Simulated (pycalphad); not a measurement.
All values are pycalphad results on the COST 507 light-alloy database (1999) (1 atm), not direct measurements. No gas phase is included, though pure Mg would boil below 1137 °C. The database dates from 1999; later assessments differ in places, in temperatures and in the compounds included. The system is extrapolated from its subsystems; higher-order compounds may be missing. Phase fractions are per mole of atoms. Diffusion is slow at the low end, where real alloys seldom reach equilibrium.

Problem. Give the equilibrium state of Mg-0.6Cr-2.14Mn (at.%) at 1137 °C.

Solution. LIQUID, fraction 0.992, with 0.04 Cr, 1.9 Mn at.%; BCC_A2, fraction 0.008, with 68.2 Cr, 31.7 Mn at.%.

Problem. Give the equilibrium state of Mg-0.6Cr-2.14Mn (at.%) at 137 °C.

Solution. HCP_A3, fraction 0.973, with <0.01 Cr, <0.01 Mn at.%; SIGMA, fraction 0.024, with 24.5 Cr, 75.5 Mn at.%; CBCC_A12, fraction 0.004, with 5.8 Cr, 94.2 Mn at.%.

Database names, with the compositions (at.%) that they take in these runs: SIGMA: Mn 72-77 Cr 23-28. BCC_A2 is bcc; HCP_A3 is hcp; CBCC_A12 is α-Mn.
